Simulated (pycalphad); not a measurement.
Source of the numbers: pycalphad with the COST 507 light-alloy database (1999); pressure 1 atm. These are 1990s assessments: newer ones move some temperatures and phases. Phase fractions are per mole of atoms.

Question: Give the equilibrium state of Al-1.883Ti (wt.%) at 602 °C.

Answer: 
```
T = 875.00 K, P = 101325 Pa, N = 1 mol of atoms
G = -35668 J/mol, H = 14834 J/mol, S = 57.72 J/(mol K)  (SER reference)
chemical potentials (J/mol): Al -34443, Ti -148951
phase             fraction      x(Al)      x(Ti)
FCC_A1              0.9775     0.9948     0.0052
AL3M_D022           0.0225     0.7500     0.2500
```

Question: Give the equilibrium state of Al-1.883Ti (wt.%) at 752 °C.

Answer: liquid, fraction 0.965, with 0.34 Ti wt.%; AL3M_D022, fraction 0.035, with 37.2 Ti wt.%.

Database names, with the compositions (at.%) that they take in these runs: AL3M_D022: Al 75 Ti 25. FCC_A1 is fcc.
